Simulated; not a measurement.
Level of theory: B3LYP-D3(BJ)/def2-TZVP run with an electronic-structure code. No frequencies were computed at this level.

Input for the program:
```yaml
crystal:
  periodic: [false, false, false]
  atoms:
    - { symbol: C, position_ang: [1.477399, 0.099918, -0.009699] }
    - { symbol: C, position_ang: [0.014528, 0.173935, -0.03361] }
    - { symbol: C, position_ang: [-1.109117, 0.81154, -0.164521] }
    - { symbol: C, position_ang: [-1.225274, -0.660171, 0.119421] }
    - { symbol: H, position_ang: [1.826064, -0.600654, -0.76936] }
    - { symbol: H, position_ang: [1.814773, -0.266687, 0.960473] }
    - { symbol: H, position_ang: [1.918585, 1.077734, -0.195601] }
    - { symbol: H, position_ang: [-1.664346, 1.69923, -0.338106] }
    - { symbol: H, position_ang: [-1.520375, -1.339572, -0.674593] }
    - { symbol: H, position_ang: [-1.532238, -0.995271, 1.105595] }
basis:
  gaussian: { orbitals: def2-tzvp }
hamiltonian:
  xc: b3lyp
  dispersion: d3bj
relax:
  max_steps: 150
```

Output:

```
Functional definition: B3LYP
984 factors; their error is unknown
mean field evaluation 1: about -4235.1888 eV, gradient 6.5e1 eV
mean field evaluation 2: about -4229.8671 eV, gradient 7.7e1 eV
mean field evaluation 4: about -4245.0318 eV, gradient 7.3e0 eV
mean field evaluation 8: about -4245.1494 eV, gradient 2.9e-1 eV
mean field evaluation 16: about -4245.1331 eV, gradient 4.6e-4 eV
mean field -4245.13305204 eV, -156.0057622079 hartree, gradient 1.7e-5 eV, S^2 0.000000; 0 other end points of the search recorded, 0 dependent functions left out
reference -4245.13331676 eV, -156.0057719362 hartree; 15, 15 occupied and 145, 145 virtual orbitals, 984 factors
relax step   1: F+E_penalty+E_count = -4245.40947332 eV  Δ(F+E_penalty+E_count) = +0.000e0 eV  max|allowed force component| = 7.905e-1 eV/Å  Δτ_max = 0.0000 Å  (29 SCF iters, accepted)
these checks for a lower state are left out or cut short: starts, cluster_reference, orbital_swaps, neighbouring_geometries, increment
984 factors; their error is unknown
mean field -4245.14460029 eV, -156.0061865984 hartree, gradient 2.3e-5 eV, S^2 0.000000; 0 other end points of the search recorded, 0 dependent functions left out
reference -4245.14486577 eV, -156.0061963545 hartree; 15, 15 occupied and 145, 145 virtual orbitals, 984 factors
relax step   2: F+E_penalty+E_count = -4245.42052903 eV  Δ(F+E_penalty+E_count) = -1.106e-2 eV  max|allowed force component| = 1.942e-1 eV/Å  Δτ_max = 0.0130 Å  (32 SCF iters, accepted)
these checks for a lower state are left out or cut short: starts, cluster_reference, orbital_swaps, neighbouring_geometries, increment
984 factors; their error is unknown
mean field evaluation 32: about -4245.1462 eV, gradient 2.3e-5 eV
mean field -4245.14617179 eV, -156.0062443500 hartree, gradient 2.3e-5 eV, S^2 0.000000; 0 other end points of the search recorded, 0 dependent functions left out
reference -4245.14643766 eV, -156.0062541205 hartree; 15, 15 occupied and 145, 145 virtual orbitals, 984 factors
relax step   3: F+E_penalty+E_count = -4245.42183740 eV  Δ(F+E_penalty+E_count) = -1.308e-3 eV  max|allowed force component| = 6.829e-2 eV/Å  Δτ_max = 0.0096 Å  (32 SCF iters, accepted)
these checks for a lower state are left out or cut short: starts, cluster_reference, orbital_swaps, neighbouring_geometries, increment
984 factors; their error is unknown
mean field -4245.14643602 eV, -156.0062540603 hartree, gradient 2.3e-5 eV, S^2 0.000000; 0 other end points of the search recorded, 0 dependent functions left out
reference -4245.14670200 eV, -156.0062638349 hartree; 15, 15 occupied and 145, 145 virtual orbitals, 984 factors
relax step   4: F+E_penalty+E_count = -4245.42206006 eV  Δ(F+E_penalty+E_count) = -2.227e-4 eV  max|allowed force component| = 5.827e-2 eV/Å  Δτ_max = 0.0066 Å  (33 SCF iters, accepted)
these checks for a lower state are left out or cut short: starts, cluster_reference, orbital_swaps, neighbouring_geometries, increment
984 factors; their error is unknown
mean field -4245.14655886 eV, -156.0062585745 hartree, gradient 2.3e-5 eV, S^2 0.000000; 0 other end points of the search recorded, 0 dependent functions left out
reference -4245.14682492 eV, -156.0062683520 hartree; 15, 15 occupied and 145, 145 virtual orbitals, 984 factors
relax step   5: F+E_penalty+E_count = -4245.42215531 eV  Δ(F+E_penalty+E_count) = -9.525e-5 eV  max|allowed force component| = 9.938e-3 eV/Å  Δτ_max = 0.0069 Å  (32 SCF iters, accepted)
984 factors; their error is unknown
mean field evaluation 64: about -4245.1461 eV, gradient 5.3e-1 eV
mean field -4245.14655886 eV, -156.0062585745 hartree, gradient 2.3e-5 eV, S^2 0.000000; 1 other end points of the search recorded, 0 dependent functions left out
reference -4245.14682492 eV, -156.0062683520 hartree; 15, 15 occupied and 145, 145 virtual orbitals, 984 factors
Total energy: -4245.42242137 eV, -156.0163963348 hartree
Atom 0 at     1.475061     0.106993    -0.011081 Å, force    -0.000231    -0.002880     0.000607 eV/Å
Atom 1 at     0.004513     0.162618    -0.031318 Å, force     0.004861    -0.002051     0.000422 eV/Å
Atom 2 at    -1.105855     0.802723    -0.162156 Å, force    -0.006580     0.002456    -0.000679 eV/Å
Atom 3 at    -1.239634    -0.670478     0.121437 Å, force    -0.004933     0.009938    -0.001891 eV/Å
Atom 4 at     1.840650    -0.592359    -0.767899 Å, force    -0.000342     0.000442     0.000116 eV/Å
Atom 5 at     1.829524    -0.259894     0.956011 Å, force    -0.000333     0.000399    -0.000244 eV/Å
Atom 6 at     1.916680     1.086833    -0.197206 Å, force    -0.001447    -0.000219     0.000014 eV/Å
Atom 7 at    -1.637865     1.719530    -0.342719 Å, force     0.002653    -0.003296     0.000710 eV/Å
Atom 8 at    -1.535679    -1.350837    -0.677635 Å, force     0.003091    -0.002198     0.001191 eV/Å
Atom 9 at    -1.547397    -1.005127     1.112566 Å, force     0.003262    -0.002591    -0.000245 eV/Å
Dipole moment:     0.176458     0.071698    -0.012729 e Å
```

Cost: roughly 24 core-seconds.
